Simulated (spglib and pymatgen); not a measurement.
Space group I4/mcm (No. 140); a = b = 8.3736 Å, c = 12.0624 Å, α = β = γ = 90.00°

```
atom  site  symmetry       x       y       z
----  ----  --------  ------  ------  ------
Ba      4a       422  0.0000  0.0000  0.2500
Cu     16l       ..m  0.1168  0.3832  0.1777
Cu     16k       m..  0.0616  0.2041  0.0000
Cu      4d      m.mm  0.0000  0.5000  0.0000
Ge     16l       ..m  0.3215  0.1785  0.1208
```

Describe the stacking of atomic layers parallel to (101) and the surface mesh of an ideal cut.

Surface mesh 8.374 Å × 8.452 Å, angle 119.7°, area 61.48 Å². The stacking repeats (up to a lateral shift) every 6.879 Å. Layers (atoms within 0.1 Å grouped), per mesh:

```tsv
layer	height (Å)	atoms	gap to next (Å)
1	0.02	Ge Cu2	0.32
2	0.34	Ba	0.32
3	0.66	Cu2 Ge	0.99
4	1.65	Cu2 Ge	0.41
5	2.06	Cu	0.41
6	2.47	Ge Cu2	0.99
7	3.46	Ge Cu2	0.32
8	3.78	Ba	0.32
9	4.10	Cu2 Ge	0.99
10	5.08	Cu2 Ge	0.41
11	5.50	Cu	0.41
12	5.91	Ge Cu2	0.99
```

The structure is the DFT-relaxed one (GGA, GGA+U or r2SCAN) of Materials Project entry mp-11145. Worked out with spglib and pymatgen to 0.01 Å.
